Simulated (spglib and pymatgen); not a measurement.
Space group P-62m (No. 189); a = b = 8.362 Å, c = 4.076 Å, α = β = 90.00°, γ = 120.00°

| atom | site | symmetry | x | y | z |
|---|---|---|---|---|---|
| Ho | 3f | m2m | 0.0000 | 0.2308 | 0.0000 |
| Ho | 3g | m2m | 0.3932 | 0.3932 | 0.5000 |
| Co | 1b | -62m | 0.0000 | 0.0000 | 0.5000 |
| Bi | 2c | -6.. | 0.3333 | 0.6667 | 0.0000 |

### Question
Do the factor-group analysis of the Γ-point phonons.

### Answer
Point group -6m2, 9 atoms in the primitive cell, 27 modes. Γ = 2A1' + 2A2' + 7E' + A1'' + 4A2'' + 2E''. Acoustic: E' + A2''. IR active: 6E' + 3A2''. Raman active: 2A1' + 6E' + 2E''. Silent: 2A2' + A1''. (Labels as in phonopy's character tables, standard setting.)

Coordinates from mp-30922 of the Materials Project (computed, not measured). Analysis: spglib and pymatgen, 0.01 Å.
